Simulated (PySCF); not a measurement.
Gas-phase reaction: 2 F + 2 CH3 ⇌ CH2CF2 + 2 H2

Computed with PySCF and rigid-rotor harmonic-oscillator thermochemistry at 1 bar. † marks an energy on the PBE0/def2-TZVP geometry and frequencies; other levels use their own. 6-31G* has spherical d functions here. Open shells (unrestricted): F (multiplicity 2, electronic degeneracy 6), CH3 (multiplicity 2); the rest are closed-shell singlets. Spin-orbit splitting is ignored; it lowers the true energy and changes the entropy of F. B3LYP is the form with VWN-RPA correlation. The harmonic model lacks anharmonicity and excited electronic states, which grow with temperature; levels with a mode under 35 cm⁻¹ are left out.

| level | ΔE electronic, kJ | ΔH°(298 K), kJ | ΔS°(298 K), J/K | ΔG°(2500 K), kJ |
|---|---|---|---|---|
| B3LYP/6-31G* | -793 | -804 | -186 | -354 |
| HF/6-31G* | -385 | -392 | -194 | 85 |
| HF/def2-TZVP† | -393 | -404 | -185 | 43 |
| M06-2X/def2-TZVP† | -806 | -816 | -185 | -370 |
| PBE0/def2-QZVP† | -762 | -773 | -185 | -327 |
| r2SCAN/def2-TZVP† | -766 | -777 | -185 | -331 |
ΔH° is lowest at M06-2X/def2-TZVP† and highest at HF/6-31G*. No reference value is set beside these.
